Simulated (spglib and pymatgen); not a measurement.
Space group Pnma (No. 62); a = 5.3053 Å, b = 7.4456 Å, c = 5.2427 Å, α = 90.00°, β = 90.00°, γ = 90.00°

| atom | site | symmetry | x | y | z |
|---|---|---|---|---|---|
| Gd | 4c | .m. | 0.0398 | 0.7500 | 0.4913 |
| Al | 4a | -1 | 0.0000 | 0.0000 | 0.0000 |
| O | 8d | 1 | 0.2143 | 0.0387 | 0.7150 |
| O | 4c | .m. | 0.0147 | 0.2500 | 0.0726 |

The cell is strained by +2 % along [100]; perpendicular directions and fractional coordinates are kept.

Give the symmetry of the changed crystal and its independent sites.

Orthorhombic, point group mmm (order 8, from 8), Pearson symbol oP20. Geometry alone; nothing is said of energy. Sites in one of the equivalent settings:

Space group Pnma (No. 62); a = 5.411 Å, b = 7.446 Å, c = 5.243 Å, α = 90.00°, β = 90.00°, γ = 90.00°

| atom | site | symmetry | x | y | z |
|---|---|---|---|---|---|
| Gd | 4c | .m. | 0.0398 | 0.7500 | 0.4913 |
| Al | 4a | -1 | 0.0000 | 0.0000 | 0.0000 |
| O | 8d | 1 | 0.2143 | 0.0387 | 0.7150 |
| O | 4c | .m. | 0.0147 | 0.2500 | 0.0726 |

The structure is the DFT-relaxed one (GGA, GGA+U or r2SCAN) of Materials Project entry mp-5223. Analysis: spglib and pymatgen, 0.01 Å.
